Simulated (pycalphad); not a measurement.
# Phase fractions of Al-0.56Zn-61.01Sn (wt.%)

All values are pycalphad results on the COST 507 light-alloy database (1999) (1 atm), not direct measurements. The data set is of 1999 and partly superseded. Phase fractions are per mole of atoms.

| T (K) | liquid | fcc | bct (Sn) |
|---|---|---|---|
| 880 | 1.000 | - | - |
| 840 | 0.520 | 0.480 | - |
| 800 | 0.400 | 0.600 | - |
| 760 | 0.351 | 0.649 | - |
| 720 | 0.322 | 0.678 | - |
| 680 | 0.304 | 0.696 | - |
| 640 | 0.291 | 0.709 | - |
| 600 | 0.283 | 0.717 | - |
| 560 | 0.277 | 0.723 | - |
| 520 | 0.273 | 0.727 | - |
| 480 | - | 0.734 | 0.266 |
| 440 | - | 0.735 | 0.265 |
| 400 | - | 0.735 | 0.265 |
| 360 | - | 0.735 | 0.265 |
